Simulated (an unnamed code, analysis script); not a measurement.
# Turning one moment of MnPt: two constants from two angles

One moment of MnPt, with its lattice images, was turned under a lock. Fix two constants from two angles, and predict a withheld one.

Method: PBEsol, PAW set soft_1 (files made for PBE), in the unnamed code.

## 1. The starting structure

It takes space group P4/mmm (No. 123, tetragonal). The conventional cell has a = 2.830 Å, b = 2.830 Å, c = 3.660 Å, α = 90.00°, β = 90.00°, γ = 90.00°. Nearest to Mn lie 8 Pt at 2.71 Å and 4 Mn at 2.83 Å. Nearest to Pt lie 8 Mn at 2.71 Å and 4 Pt at 2.83 Å. Farther neighbours are not listed.

The cell of this run holds 4 atoms, 2 of them with a starting moment; values «a cell» refer to the cell of the run in question.

## 2. One of the runs

Contents of input.yaml:

```yaml
crystal:
  lattice:
    - [5.66, 0.0, 0.0]
    - [2.83, 2.83, 0.0]
    - [0.0, 0.0, 3.66]
  atoms:
    - { symbol: Mn, position: [0.0, 0.0, 0.0], spin: 3.68, spin_axis: [0.0, 0.0, 1.0] }
    - { symbol: Mn, position: [0.5, 0.0, 0.0], spin: 3.68, spin_axis: [0.0, 0.0, -1.0] }
    - { symbol: Pt, position: [0.0, 0.5, 0.5] }
    - { symbol: Pt, position: [0.5, 0.5, 0.5] }
kpoints:
  mp_grid: { grid: [11, 11, 9] }
hamiltonian:
  xc: pbesol
  pseudopotentials: { kind: paw, paw: { folder: soft_1 }, xc_functional: pbe }
scf:
  occupations: { method: fermi_dirac, width: 0.05 }
  max_iter: 120
  convergence: { dr2_threshold: 1.0e-08 }
  lower_state_search: "off"
basis:
  ecutwfc: 420.0
magnetization:
  noncollinear: true
magnetic_configurations:
  lock: { kind: ray, floor_fraction: 0.25 }
  seed: rotate
  angular_fan:
    site: 1
    rotation_axis: [0, 1, 0]
    angles_deg: [0, 30, 60, 90, 135, 180]
```

Started as:

```console
dft run input.yaml --threads 4 --pin off --max-ram 8192MiB --backend cpu --events-out ev --progress --plain --runs-dir out
```

Numbers of over 12 decimals in the logs are rounded to 6 here.

What it wrote:

```text
Engine: dft, aarch64-unknown-linux-gnu
Pseudopotentials: kind: paw
Pseudopotential: Mn, paw, valence charge 15, recommended cutoff 420 eV (normal), soft_1/Mn.paw
Pseudopotential: Pt, paw, valence charge 18, recommended cutoff 420 eV (normal), soft_1/Pt.paw
Functional definition: PBEsol
  exchange = pbesol_x
  correlation = pbesol_c
Crystal: 4 atoms, lattice volume = 58.625 Å³
[...]
fan1.60                  converged     -32509.7031909                  +151.473     4.86e-4       7.36e-2      1    0     2
  fan1.90                  converged     -32509.5388192                  +315.831     2.96e-4       9.54e-2      1    0     2
  fan1.135                 converged     -32509.2670393                  +587.421     8.09e-4       8.03e-2      1    0     2
  fan1.180                 converged     -32509.1441588                  +710.430    4.53e-16      9.06e-16      0    0    16
[key lines of the parts left out:]
SCF converged after 12 iterations
Magnetization: |M| = 0.0000 μB,  M = (+0.0000, -0.0000, -0.0000) μB
Free energy (F): -32509.854589 eV
Fermi energy:    19.636548 eV
```

Elapsed: 34 min, on 4 threads of Arm Neoverse V2, shared host; peak memory 3.4 GiB.

## 3. The energies

The batch turns atom 1 of the input (counted from 0, Mn) about y, from the antiferromagnetic reference. Energies are those of the cell, corrected to the locked directions.

| angle θ (°) | E (meV) | turned moment (μB) |
| --- | --- | --- |
| 0 | 0.00 | 3.674 |
| 30 | ? | 3.670 |
| 60 | 151.47 | 3.663 |
| 90 | 315.83 | 3.671 |
| 135 | 587.42 | 3.699 |
| 180 | 710.43 | 3.697 |

Wanted: E at 30°.

## 4. Two constants

A bilinear term goes as cos θ and a biquadratic one as cos²θ, so E(θ) = A (1 − cos θ) + B sin²θ. At 180° the sine vanishes: A = E(180°)/2 = 710.43/2 = 355.215 meV. At 90°, E = A + B, so B = 315.83 − (355.215) = -39.385 meV.

| θ (°) | from A and B (meV) | computed (meV) |
| --- | --- | --- |
| 60 | 148.07 | 151.47 |
| 135 | 586.70 | 587.42 |

At 30°: 355.215 × 0.1340 + (-39.385) × 0.2500 = 37.74 meV.

## 5. Outcome

* A: 355 meV
* B: -39.4 meV
* predicted at 30°: 37.7 meV
* computed at 30°: 39.0 meV

In words: The two constants predict 37.74 meV, and the batch gave 39.02 meV. |B| is 11 % of |A|, so a Heisenberg term alone is not enough. A > 0: the reference is the lower of the two collinear ends. With two magnetic atoms a cell and E = −Σ J e·e over ordered pairs, A = 2 s J_sum with s = -1 for the reference, so the couplings of one atom to all images of the other sum to -178 meV. Couplings of the turned atom to its own images don't enter, and spin–orbit coupling is switched off. The reference is the best of 3 collinear starts, and the real order can be another. In doubt: the program's search for lower states was switched off, so a lower magnetic state than those reached may exist.

[Logs and program files are shortened in this print: banners, set-up blocks, solver, clock and traceback lines can be left out without a mark of their own.]

[Logs are printed without paths, hosts, clocks, repeated set-up lines and the standing remarks that a program may print on its own settings, such as how far it seeks lower states.]

[Hosts, paths, dates, database ids (printed as entryN), source tags and the programs' standing remarks are cut or masked in the printed files.]
